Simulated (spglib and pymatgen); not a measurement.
## Be$_{2}$TlF$_{5}$ in C2/c

Space group C2/c (No. 15); a = 8.048 Å, b = 4.625 Å, c = 12.206 Å, α = γ = 90.00°, β = 91.48°

```csv
atom,site,symmetry,x,y,z
Be,8f,1,0.1674,0.4778,0.2031
Tl,4a,-1,0.0000,0.0000,0.0000
F,4e,2,0.0000,0.5879,0.2500
F,8f,1,0.1893,0.1527,0.2377
F,8f,1,0.3291,0.0100,0.4196
```

**Question.** List all atoms of the conventional cell.

**Answer.** 32 atoms, in fractional coordinates:

| atom | x | y | z |
|---|---|---|---|
| Be | 0.1674 | 0.4778 | 0.2031 |
| Be | 0.1674 | 0.5222 | 0.7031 |
| Be | 0.3326 | 0.0222 | 0.7969 |
| Be | 0.3326 | 0.9778 | 0.2969 |
| Be | 0.6674 | 0.0222 | 0.7031 |
| Be | 0.6674 | 0.9778 | 0.2031 |
| Be | 0.8326 | 0.4778 | 0.2969 |
| Be | 0.8326 | 0.5222 | 0.7969 |
| Tl | 0.0000 | 0.0000 | 0.0000 |
| Tl | 0.0000 | 0.0000 | 0.5000 |
| Tl | 0.5000 | 0.5000 | 0.0000 |
| Tl | 0.5000 | 0.5000 | 0.5000 |
| F | 0.0000 | 0.4121 | 0.7500 |
| F | 0.0000 | 0.5879 | 0.2500 |
| F | 0.5000 | 0.0879 | 0.2500 |
| F | 0.5000 | 0.9121 | 0.7500 |
| F | 0.1893 | 0.1527 | 0.2377 |
| F | 0.1893 | 0.8473 | 0.7377 |
| F | 0.3107 | 0.3473 | 0.7623 |
| F | 0.3107 | 0.6527 | 0.2623 |
| F | 0.6893 | 0.3473 | 0.7377 |
| F | 0.6893 | 0.6527 | 0.2377 |
| F | 0.8107 | 0.1527 | 0.2623 |
| F | 0.8107 | 0.8473 | 0.7623 |
| F | 0.1709 | 0.4900 | 0.5804 |
| F | 0.1709 | 0.5100 | 0.0804 |
| F | 0.3291 | 0.0100 | 0.4196 |
| F | 0.3291 | 0.9900 | 0.9196 |
| F | 0.6709 | 0.0100 | 0.0804 |
| F | 0.6709 | 0.9900 | 0.5804 |
| F | 0.8291 | 0.4900 | 0.9196 |
| F | 0.8291 | 0.5100 | 0.4196 |

The structure is the DFT-relaxed one (GGA, GGA+U or r2SCAN) of Materials Project entry mp-27187. By spglib and pymatgen, symprec 0.01 Å.
